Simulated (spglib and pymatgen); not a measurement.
**S: one structure**

Consider the following.

```cif
data_S32
_chemical_formula_sum 'S32'
_space_group_name_H-M_alt 'P 1'
_space_group_IT_number 1
_cell_length_a 11.03208
_cell_length_b 11.03208
_cell_length_c 9.03527
_cell_angle_alpha 99.611
_cell_angle_beta 99.611
_cell_angle_gamma 52.231
loop_
_space_group_symop_operation_xyz
  'x, y, z'
loop_
_atom_site_label
_atom_site_type_symbol
_atom_site_fract_x
_atom_site_fract_y
_atom_site_fract_z
_atom_site_occupancy
S1 S 0.53890 0.87450 0.64980 1
S2 S 0.46110 0.12550 0.35020 1
S3 S 0.12550 0.46110 0.85020 1
S4 S 0.87450 0.53890 0.14980 1
S5 S 0.91110 0.51110 0.79740 1
S6 S 0.08890 0.48890 0.20260 1
S7 S 0.48890 0.08890 0.70260 1
S8 S 0.51110 0.91110 0.29740 1
S9 S 0.26130 0.63430 0.53230 1
S10 S 0.73870 0.36570 0.46770 1
S11 S 0.36570 0.73870 0.96770 1
S12 S 0.63430 0.26130 0.03230 1
S13 S 0.05570 0.68470 0.56770 1
S14 S 0.94430 0.31530 0.43230 1
S15 S 0.31530 0.94430 0.93230 1
S16 S 0.68470 0.05570 0.06770 1
S17 S 0.96080 0.83420 0.75380 1
S18 S 0.03920 0.16580 0.24620 1
S19 S 0.16580 0.03920 0.74620 1
S20 S 0.83420 0.96080 0.25380 1
S21 S 0.95000 0.14520 0.81580 1
S22 S 0.05000 0.85480 0.18420 1
S23 S 0.85480 0.05000 0.68420 1
S24 S 0.14520 0.95000 0.31580 1
S25 S 0.21360 0.32880 0.03050 1
S26 S 0.78640 0.67120 0.96950 1
S27 S 0.67120 0.78640 0.46950 1
S28 S 0.32880 0.21360 0.53050 1
S29 S 0.47910 0.42430 0.18700 1
S30 S 0.52090 0.57570 0.81300 1
S31 S 0.57570 0.52090 0.31300 1
S32 S 0.42430 0.47910 0.68700 1
```

### Question
What is the symmetry of this crystal? Give space group, standard cell and sites.

### Answer
Monoclinic, point group 2/m, Pearson symbol mS64; the primitive cell holds 32 atoms. Sites, in one of the equivalent choices of origin:

Space group C2/c (No. 15); a = 19.8116 Å, b = 9.7123 Å, c = 9.0353 Å, α = 90.00°, β = 100.72°, γ = 90.00°

| atom | site | symmetry | x | y | z |
|---|---|---|---|---|---|
| S | 8f | 1 | 0.2933 | 0.1678 | 0.3502 |
| S | 8f | 1 | 0.2111 | 0.3000 | 0.2974 |
| S | 8f | 1 | 0.4478 | 0.1865 | 0.0323 |
| S | 8f | 1 | 0.3702 | 0.3145 | 0.0677 |
| S | 8f | 1 | 0.1025 | 0.0633 | 0.7462 |
| S | 8f | 1 | 0.0476 | 0.0976 | 0.3158 |
| S | 8f | 1 | 0.2712 | 0.0576 | 0.5305 |
| S | 8f | 1 | 0.4517 | 0.0274 | 0.1870 |

The structure is the DFT-relaxed one (GGA, GGA+U or r2SCAN) of Materials Project entry mp-557031. Analysis: spglib and pymatgen, 0.01 Å.
